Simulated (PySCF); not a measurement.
Computed with ωB97X-D3(BJ)/def2-TZVP // PBE0-D3(BJ)/def2-SVP run with PySCF 2.14.0. Gas-phase values, no solvent. One relaxed conformer stands for a flexible species; it need not be the lowest. Excitations are Tamm–Dancoff values on a coarser integration grid. The basis has no diffuse functions, so Rydberg states are missing or too high.

Reference species (SMILES): `[Br][Ge]([Br])([Br])[O]C` (C–O–Ge–Br torsion 60°) (neutral, multiplicity 1).

The HOMO is -11.05 eV and the T1 excitation (TDA) comes out as 5.24 eV. The HOMO–LUMO gap is 10.85 eV and the S1 excitation (TDA) is 5.70 eV.

Changed species: `C[O][Ge]([Br])([Br])[O]C` (C–O–Ge–Br torsion -179°, Br–Ge–O–C torsion 63°) (2 of 4 Br replaced by OCH3; the reference has 1 of 4 Br replaced by OCH3).

Problem. What does the change do to the HOMO, T1 excitation (TDA), HOMO–LUMO gap and S1 excitation (TDA)?

Solution. the HOMO increases by 0.09 eV, to -10.96 eV; the T1 excitation (TDA) increases by 0.47 eV, to 5.71 eV; the HOMO–LUMO gap goes up by 0.73 eV, to 11.58 eV; the S1 excitation (TDA) rises by 0.54 eV, to 6.24 eV.
